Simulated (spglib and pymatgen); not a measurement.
**HoMg₃: one structure**

A powder of HoMg3 is hexagonal.

Simulated powder pattern, Cu Kα, λ = 1.54184 Å (kinematic, ideal powder, no thermal factors, no anomalous dispersion; the 18 strongest lines at most, above 1 %, up to 2θ = 90°):

```tsv
2θ (°)	I/Imax (%)
15.43	38
23.18	98
26.88	45
31.14	24
34.78	24
35.78	100
44.50	24
45.32	33
47.37	15
47.48	10
55.41	19
55.81	9.6
60.19	10.0
60.86	15
63.01	19
67.11	21
67.73	15
69.77	9.5
```

Question: Index the lines and give the lattice centring and cell parameters.

Answer: Centring P, a = b = 6.633 Å, c = 5.158 Å, α = β = 90.00°, γ = 120.00°. Lines: 15.43° (1 0 -1 0), 23.18° (1 0 -1 1), 26.88° (1 1 -2 0), 31.14° (2 0 -2 0), 34.78° (0002), 35.78° (2 0 -2 1), 44.50° (1 1 -2 2), 45.32° (2 1 -3 1), 47.37° (2 0 -2 2), 47.48° (3 0 -3 0), 55.41° (2 2 -4 0), 55.81° (1 0 -1 3), 60.19° (3 0 -3 2), 60.86° (3 1 -4 1), 63.01° (2 0 -2 3), 67.11° (2 2 -4 2), 67.73° (4 0 -4 1), 69.77° (2 1 -3 3). The structure behind the pattern has space group P6₃/mmc (No. 194); the lines alone need not fix it.

Structure: Materials Project mp-1184888, relaxed with DFT. By spglib and pymatgen, symprec 0.01 Å.
